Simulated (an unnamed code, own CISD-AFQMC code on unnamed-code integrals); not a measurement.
CH4OSi, SMILES `O[C][SiH3]` (singlet; the order of the spin states depends on the level; H–O–C–Si torsion 180°) (charge 0, multiplicity 1). This singlet lies 0.46 eV below the relaxed triplet at the level frozen-core CCSD(T)/cc-pVTZ // PBE0-D3(BJ)/def2-TZVP (unnamed code); other levels give the other order.

Z-matrix (Å, degrees):
```
Si
H 1 1.4872
H 1 1.4872 2 108.80
H 1 1.4936 2 109.76 3 -120.12
C 1 1.9174 2 104.57 3 111.27
O 5 1.3025 1 112.32 2 122.93
H 6 0.9710 5 109.18 1 179.99
```
Charge 0, spin multiplicity 1.

Frozen-core correlation energies in cc-pVDZ at a geometry from PBE0-D3(BJ)/def2-TZVP, on an HF energy of -403.88325 Ha (<S^2> = 0.00, restricted and unstable towards unrestricted orbitals). Wave-function levels are from the unnamed code, the walk from an own CISD-AFQMC code on the unnamed code integrals (time step 0.005/Ha, trial state from CCSD amplitudes, largest double 0.06).

| level | correlation energy (mHa) |
|---|---|
| MP2 | -401.0 |
| CCSD | -444.2 |
| CCSD(T) | -457.0 |

Problem. What correlation energy does phaseless AFQMC give, and where does it lie among these levels?

Solution. -459.1 ± 0.4 mHa (one standard error). AFQMC minus each level: MP2 -58.1 mHa, CCSD -14.9 mHa, CCSD(T) -2.1 mHa.
